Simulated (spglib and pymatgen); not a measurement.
Space group P-3m1 (No. 164); a = b = 5.6503 Å, c = 8.2648 Å, α = β = 90.00°, γ = 120.00°

```tsv
atom	site	symmetry	x	y	z
Cs	1a	-3m.	0.0000	0.0000	0.0000
Al	1b	-3m.	0.0000	0.0000	0.5000
Mo	2d	3m.	0.6667	0.3333	0.2978
O	2d	3m.	0.6667	0.3333	0.0857
O	6i	.m.	0.3150	0.1575	0.3642
```

Question: Treat the ions as point charges Cs +1, Al +3, Mo +6, O -2: what are the Madelung potentials and the lattice sum per formula unit?

Answer: Ewald energy -625.65 eV per CsAl(MoO4)2 (-60366 kJ/mol). Potentials: Cs (1a) -11.02 V, Al (1b) -40.36 V, Mo (2d) -57.25 V, O (2d) 24.94 V, O (6i) 27.70 V (zero of potential: the cell average). This is the point-charge term alone, without repulsion, polarisation or covalency.

Structure: Materials Project mp-505784, relaxed with DFT. By spglib and pymatgen, symprec 0.01 Å.
